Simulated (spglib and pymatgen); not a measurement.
A powder of LuNi4Sn is cubic.

Simulated powder pattern, Cu Kα1, λ = 1.54056 Å (kinematic, ideal powder, no thermal factors, no anomalous dispersion; the 18 strongest lines at most, above 1 %, up to 2θ = 90°):

| 2θ (°) | I/Imax (%) |
|---|---|
| 22.00 | 11 |
| 25.46 | 2.7 |
| 36.32 | 60 |
| 42.87 | 100 |
| 44.88 | 18 |
| 57.41 | 3.3 |
| 59.04 | 1.3 |
| 65.34 | 22 |
| 69.85 | 30 |
| 77.11 | 22 |
| 81.36 | 2.8 |
| 88.35 | 9.8 |

Task: What lattice and cell parameters give these lines?

Result: With 1/d² = (h² + k² + l²)/a², the values of sin²θ stand in the ratios 3 : 4 : 8 : 11 : 12 : 19 : 20 : 24 : 27 : 32 : 35 : 40. Centring F, a = 6.9909 Å, b = 6.9909 Å, c = 6.9909 Å, α = 90.00°, β = 90.00°, γ = 90.00°. Lines: 22.00° (111), 25.46° (200), 36.32° (220), 42.87° (311), 44.88° (222), 57.41° (331), 59.04° (420), 65.34° (422), 69.85° (511)+(333), 77.11° (440), 81.36° (531), 88.35° (620). The structure behind the pattern has space group F-43m (No. 216); the lines alone need not fix it.

Structure: Materials Project mp-568552, relaxed with DFT. Analysis: spglib and pymatgen, 0.01 Å.
